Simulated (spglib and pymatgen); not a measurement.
```cif
data_Br12Cs4Sr4
_chemical_formula_sum 'Cs4 Sr4 Br12'
_space_group_name_H-M_alt 'Pnma'
_space_group_IT_number 62
_space_group_name_Hall '-P 2ac 2n'
_cell_length_a 8.50670
_cell_length_b 11.79237
_cell_length_c 8.21232
_cell_angle_alpha 90.000
_cell_angle_beta 90.000
_cell_angle_gamma 90.000
loop_
_atom_site_label
_atom_site_type_symbol
_atom_site_symmetry_multiplicity
_atom_site_Wyckoff_symbol
_atom_site_fract_x
_atom_site_fract_y
_atom_site_fract_z
_atom_site_occupancy
Cs1 Cs 4 c 0.44162 0.25000 0.01935 1
Sr1 Sr 4 a 0.00000 0.00000 0.00000 1
Br1 Br 8 d 0.20607 0.04125 0.29648 1
Br2 Br 4 c 0.01591 0.25000 0.91985 1
```

Question: Treat the ions as point charges Cs +1, Sr +2, Br -1: what are the Madelung potentials and the lattice sum per formula unit?

Answer: Ewald energy -29.78 eV per CsSrBr3 (-2873 kJ/mol). Potentials: Cs (4c) -6.97 V, Sr (4a) -14.51 V, Br (8d) 7.84 V, Br (4c) 7.88 V (zero of potential: the cell average). This is the point-charge term alone, without repulsion, polarisation or covalency.

Structure: Materials Project mp-1213104, relaxed with DFT. Analysis: spglib and pymatgen, 0.01 Å.
